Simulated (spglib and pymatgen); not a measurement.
```
CELL_PARAMETERS angstrom
      4.65860     0.00000     0.00000
      0.00000     4.65860     0.00000
      0.00000     0.00000     4.65860
ATOMIC_POSITIONS crystal
  Zr 0.50000 0.00000 0.00000
  Zr 0.00000 0.50000 0.00000
  Zr 0.00000 0.00000 0.50000
  Zr 0.50000 0.50000 0.50000
  B  0.00000 0.00000 0.00000
  N  0.00000 0.50000 0.50000
  N  0.50000 0.00000 0.50000
  N  0.50000 0.50000 0.00000
```

Problem. Give it as an XYZ file.

Solution. 
```xyz
8
Lattice="4.6586 0.0000 0.0000 0.0000 4.6586 0.0000 0.0000 0.0000 4.6586" Properties=species:S:1:pos:R:3 pbc="T T T"
Zr     2.3293     0.0000     0.0000
Zr     0.0000     2.3293     0.0000
Zr     0.0000     0.0000     2.3293
Zr     2.3293     2.3293     2.3293
B      0.0000     0.0000     0.0000
N      0.0000     2.3293     2.3293
N      2.3293     0.0000     2.3293
N      2.3293     2.3293     0.0000
```

Structure: Materials Project mp-1246929, relaxed with DFT. (spglib and pymatgen; tolerance 0.01 Å.)
